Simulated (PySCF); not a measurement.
Mean harmonic wavenumber (cm⁻¹) of eight silicon and germanium compounds: PBE-D3(BJ) beside PBE0-D3(BJ), computed with PySCF for isolated molecules in the bases named; differences from unrounded values. The eight are the first of their class met in an unordered collection, after screening for sound electronic states; none was chosen by its value. Each level has its own optimised geometry.

```csv
molecule,basis,PBE0-D3(BJ),PBE-D3(BJ),difference
"F2H4O3Si2, SMILES O[Si](O)(O)[SiH](F)F",def2-SVP,958,922,-36
"Ge(F)3(OH) (F3GeHO), SMILES [F][Ge]([F])([OH])[F]",def2-SVP,767,732,-35
"C3H6N2Si, SMILES N1[SiH2]C(=NC=1)C",def2-SVP,1274,1225,-49
"CH7Cl2NSi2, SMILES CN[Si@H](Cl)[SiH2]Cl",def2-SVP,1130,1092,-39
"Si(H)3(NHiPr) (C3H11NSi), SMILES CC(C)N[SiH3]",def2-SVP,1421,1375,-46
"Si(H)2(Me)(NCO) (C2H5NOSi), SMILES C(=O)=N[SiH2]C",def2-SVP,1245,1203,-42
"C₃H₇FOSi, SMILES C[SiH2][C@@H](F)C=O",def2-SVP,1231,1186,-45
"CH₈O₃Si₂, SMILES CO[Si@H]([SiH2]O)O",def2-SVP,1201,1157,-43
```

PBE-D3(BJ) lies below PBE0-D3(BJ) in 8 and above it in 0 of the eight; the mean signed difference is -42 and the largest -49 cm⁻¹.
